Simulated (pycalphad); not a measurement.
CALPHAD calculation (pycalphad, COST 507 light-alloy database (1999)), 1 atm. These are 1990s assessments: newer ones move some temperatures and phases.

Question: How does the equilibrium phase assembly of Li-36.02Al (wt.%) change on cooling from 1600 K to 350 K?

Answer: 
```csv
T (K),phases above,phases below
667.6,liquid,AL2LI3 + liquid
607.6,AL2LI3 + liquid,AL4LI9 + liquid
447.9,AL4LI9 + liquid,AL4LI9 + bcc
```
Changes were sought between steps of 25 K, so a narrower field can be missed.

Database names, with the compositions (at.%) that they take in these runs: AL2LI3: Li 60 Al 40; AL4LI9: Li 69 Al 31.
